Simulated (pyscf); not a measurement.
Thermochemistry of product channels of `[CH2]=[C]([F])[F]` + `[F]` [doublet] on the doublet surface, in kJ/mol, from ωB97M-D3(BJ)/def2-TZVP energies (ideal gas, 1 atm, RRHO with modes under 100 cm⁻¹ raised to 100, one conformer, R ln 2 for rigid chiral ones). Single points on ωB97X-D3(BJ)/def2-SVP structures (PySCF, gas phase).

```
products                                              ΔE  ΔH(298 K)  ΔG(298 K)  ΔG(1200 K)
------------------------------------------------  ------  ---------  ---------  ----------
`[F][CH2][C]([F])[F]` [doublet]                   -188.8     -182.0     -150.2       -51.0
`[CH2][C]([F])([F])[F]` [doublet]                 -250.9     -250.8     -218.3      -122.6
`[CH]=[C]([F])[F]` [doublet] + `[FH]`              -52.4      -60.3      -70.5      -103.2
`[F][C][CH]([F])[F]` [singlet] + `[H]` [doublet]  +224.8     +203.8     +204.2      +197.9
```

These are energies of the channels, which say nothing of barriers. F–C:–CH(F)–F [singlet] lies 216.5 kJ/mol over its isomer F–CH=C(F)–F, and others may lie lower still (electronic energy, ωB97M-D3(BJ)). A restricted singlet here is unstable towards spin polarisation, as is usual where a triplet lies low; its energy is less safe. Left out: orbital degeneracy and the spin-orbit lowering of F.
